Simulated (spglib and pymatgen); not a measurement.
```yaml
crystal:
  lattice:
    - [0.00000, 3.80158, 3.80158]
    - [3.80158, 0.00000, 3.80158]
    - [3.80158, 3.80158, 0.00000]
  atoms:
    - { symbol: Ca, position: [0.75000, 0.75000, 0.75000] }
    - { symbol: Ca, position: [0.25000, 0.25000, 0.25000] }
    - { symbol: Pb, position: [0.00000, 0.00000, 0.00000] }
```

Problem. Give the reciprocal lattice vectors (with 2π) and the volume of the Brillouin zone.

Solution. rows in 1/Å:
```
-0.8264   0.8264   0.8264
 0.8264  -0.8264   0.8264
 0.8264   0.8264  -0.8264
```

Zone volume 2.257 Å⁻³.

Problem. How many irreducible k-points remain of a Γ-centred 10×10×10 mesh, with time reversal?

Solution. 47 of 1000.

Problem. Give a standard band path and its points in this reciprocal basis.

Solution. One answer among several that fit: the path of Hinuma et al. (seekpath, lattice type cF2): Γ–X, X–U, K–Γ, Γ–L, L–W, W–X.

| point | k1 | k2 | k3 |
|---|---|---|---|
| Γ | 0.0000 | 0.0000 | 0.0000 |
| X | 0.5000 | 0.0000 | 0.5000 |
| U | 0.6250 | 0.2500 | 0.6250 |
| K | 0.3750 | 0.3750 | 0.7500 |
| L | 0.5000 | 0.5000 | 0.5000 |
| W | 0.5000 | 0.2500 | 0.7500 |

Coordinates from mp-1009756 of the Materials Project (computed, not measured). Analysis: spglib and pymatgen, 0.01 Å.
